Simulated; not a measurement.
DFT, PBE, plane waves, the program's default PAW files: fcc Al, atoms displaced (Al108), 108 atoms. Basis and mesh were picked for this test and aren't claimed converged.

* **cell**: 12.15, 12.15, 12.15 Å; 90, 90, 90°
* **distance to the nearest atom**: 2.72 to 2.83 Å
* **task**: single point
* **k mesh**: 2×2×2
* **hamiltonian.xc**: pbe
* **kind of files**: paw
* **scf.occupations.method**: fermi_dirac
* **scf.occupations.width**: 0.1 eV
* **output.forces**: true
* **memory maximum (--max-ram)**: 200GiB
* **accuracy**: medium (default)
* **basis.precision**: auto (default)
* **basis.xc_grid**: 2 (default)
* **scf.eigensolver.kind**: auto (default)
* **scf.mixing.algorithm**: auto (default)
* **scf.mixing.preconditioner**: auto (default)
* **scf.convergence.dr2_threshold**: 1e-06 (default)
* **scf.lower_state_search**: light (default)
* **k-points after symmetry**: 8
* **bands at the start**: 270
* **electrons**: 324
* **plane waves at Γ**: 35033
* **cutoff (eV)**: 420
* **FFT grid**: 90×90×90
* **symmetry operations**: 1

It runs on a single node (AMD EPYC (Zen 5), 96 cores on 1 socket, no SMT, 12 L3 cache groups).

Wall times, medians of two to five repeats, each run alone on the node (launch to exit). Processes are pinned to neighbouring cores unless said otherwise. The build: release build for x86-64 with AVX-512, one process with threads; another build can shift the numbers. Scratch files lie in a memory file system.

Started as
```bash
OMP_NUM_THREADS=32 DFT_TIMINGS=1 dft run --backend cpu --threads 32 --max-ram 200GiB --events-out run.ndjson --runs-dir run.runs --progress --plain run.yaml
```
(32 threads, --pin auto (default)) it takes 6.1 s and 6 SCF iterations.

Problem. What happens to the run time with 96 threads, --pin off?

Solution. About 4.7 s (3 runs within 2 %): 1.3× as fast, on 96 cores in place of 32, so 2.3× the core-time. The largest move is in band solves (diag): 4.3 s to 3.3 s. What the program resolved moves too: workers bound from true to false. Applications of H to a band go from 29467 to 29479. Change in the result: energy under 0.001 meV/atom, forces (largest component) under 0.001 meV/Å.

Keys are those of the program.
